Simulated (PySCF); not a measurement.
Gas-phase reaction: B₃N₃Cl₃H₃ + 3 HCl → borazine + 3 Cl₂

Energies from PySCF, thermal terms from the rigid-rotor harmonic-oscillator model, ideal gas at 1 bar. † marks an energy on the PBE0/def2-TZVP geometry and frequencies; other levels use their own. MP2 and CCSD(T) freeze the core. 6-31G* has spherical d functions here. All species are closed-shell singlets. B3LYP is the form with VWN-RPA correlation. MP2 isn't extrapolated to the basis-set limit. CCSD(T) isn't extrapolated to the basis-set limit.

| level | ΔH°(298 K), kJ |
|---|---|
| B3LYP/6-31G* | ? |
| B3LYP/def2-TZVP† | ? |
| BLYP/def2-TZVP† | ? |
| CCSD(T)/def2-SVP† | 870 |
| HF/def2-TZVP† | 803 |
| MP2/def2-TZVPP† | 842 |
| PBE/def2-SVP | ? |
| LDA/def2-TZVP† | 763 |
| ωB97M-V/def2-TZVP† | 771 |
| ωB97X-V/def2-TZVP† | 774 |

Fill in the missing entries.


- B3LYP/6-31G*, ΔH°(298 K), kJ: 753
- B3LYP/def2-TZVP†, ΔH°(298 K), kJ: 730
- BLYP/def2-TZVP†, ΔH°(298 K), kJ: 693
- PBE/def2-SVP, ΔH°(298 K), kJ: 795
